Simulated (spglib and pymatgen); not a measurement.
# Zr6Fe23: one structure

Space group Fm-3m (No. 225); a = b = c = 11.740 Å, α = β = γ = 90.00°

```csv
atom,site,symmetry,x,y,z
Zr,24e,4m.m,0.0000,0.0000,0.2046
Fe,32f,.3m,0.1733,0.1733,0.1733
Fe,24d,m.mm,0.0000,0.2500,0.2500
Fe,32f,.3m,0.3784,0.3784,0.3784
Fe,4b,m-3m,0.5000,0.5000,0.5000
```

Problem. Which lines does a powder of this crystal give with Co Kα radiation (λ = 1.79026 Å)?

Solution. Simulated powder pattern, Co Kα, λ = 1.79026 Å (kinematic, ideal powder, no thermal factors, no anomalous dispersion; the 30 strongest lines at most, above 1 %, up to 2θ = 90°):

| 2θ (°) | I/Imax (%) | hkl |
|---|---|---|
| 15.18 | 1.3 | (111) |
| 17.54 | 4.9 | (200) |
| 30.63 | 3.2 | (222) |
| 35.52 | 4.2 | (400) |
| 38.82 | 13 | (331) |
| 39.87 | 3.7 | (420) |
| 43.87 | 23 | (422) |
| 46.68 | 73 | (511)+(333) |
| 51.10 | 100 | (440) |
| 53.63 | 17 | (531) |
| 54.45 | 14 | (600)+(442) |
| 57.66 | 5.9 | (620) |
| 60.00 | 7.2 | (533) |
| 60.76 | 5.1 | (622) |
| 65.98 | 7.1 | (551)+(711) |
| 66.71 | 1.0 | (640) |
| 71.70 | 6.0 | (731)+(553) |
| 75.18 | 5.6 | (800) |
| 77.23 | 10 | (733) |
| 80.63 | 18 | (822)+(660) |
| 82.65 | 9.8 | (555)+(751) |
| 86.00 | 1.3 | (840) |
| 88.00 | 8.6 | (753)+(911) |
| 88.67 | 6.4 | (842) |

The structure is the DFT-relaxed one (GGA, GGA+U or r2SCAN) of Materials Project entry mp-582924. (spglib and pymatgen; tolerance 0.01 Å.)
